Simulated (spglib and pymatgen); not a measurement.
LiFePO₄ structure problem

```cif
data_Fe4Li4O16P4
_chemical_formula_sum 'Li4 Fe4 P4 O16'
_space_group_name_H-M_alt 'Pnma'
_space_group_IT_number 62
_space_group_name_Hall '-P 2ac 2n'
_cell_length_a 10.23620
_cell_length_b 5.97076
_cell_length_c 4.65492
_cell_angle_alpha 90.000
_cell_angle_beta 90.000
_cell_angle_gamma 90.000
loop_
_space_group_symop_operation_xyz
  'x, y, z'
  '-x, -y, -z'
  '-x+1/2, -y, z+1/2'
  'x+1/2, y, -z+1/2'
  'x+1/2, -y+1/2, -z+1/2'
  '-x+1/2, y+1/2, z+1/2'
  '-x, y+1/2, -z'
  'x, -y+1/2, z'
loop_
_atom_site_label
_atom_site_type_symbol
_atom_site_symmetry_multiplicity
_atom_site_Wyckoff_symbol
_atom_site_fract_x
_atom_site_fract_y
_atom_site_fract_z
_atom_site_occupancy
Li1 Li 4 a 0.00000 0.00000 0.00000 1
Fe1 Fe 4 c 0.21885 0.75000 0.47013 1
P1 P 4 c 0.09387 0.25000 0.41862 1
O1 O 4 c 0.09423 0.25000 0.74479 1
O2 O 8 d 0.16585 0.04556 0.28626 1
O3 O 4 c 0.45569 0.25000 0.20986 1
```

Which lines does a powder of this crystal give with Fe Kα radiation (λ = 1.93735 Å)?

Simulated powder pattern, Fe Kα, λ = 1.93735 Å (kinematic, ideal powder, no thermal factors, no anomalous dispersion; the 30 strongest lines at most, above 1 %, up to 2θ = 90°):

```tsv
2θ (°)	d (Å)	I/Imax (%)	hkl
21.82	5.118	35	(200)
26.43	4.237	62	(101)
28.87	3.886	18	(210)
32.56	3.456	81	(111)
32.67	3.444	13	(201)
37.87	2.985	67	(020)
37.90	2.983	12	(211)
41.22	2.752	29	(301)
45.61	2.499	100	(311)
46.77	2.441	28	(121)
48.64	2.352	22	(410)
50.53	2.270	15	(102)
50.86	2.256	11	(221)
51.18	2.243	17	(401)
54.34	2.121	7.5	(112)
54.41	2.119	11	(202)
63.70	1.836	13	(022)
65.06	1.801	15	(131)
65.61	1.788	6.8	(511)
68.20	1.728	34	(222)
68.47	1.722	7.5	(402)
71.68	1.654	16	(412)
72.39	1.640	18	(610)
73.83	1.613	24	(331)
76.13	1.571	13	(430)
80.92	1.493	16	(040)
81.37	1.486	9.0	(113)
81.68	1.481	15	(620)
87.95	1.395	8.3	(701)
89.62	1.375	6.5	(313)
```

The structure is the DFT-relaxed one (GGA, GGA+U or r2SCAN) of Materials Project entry mp-19017. By spglib and pymatgen, symprec 0.01 Å.
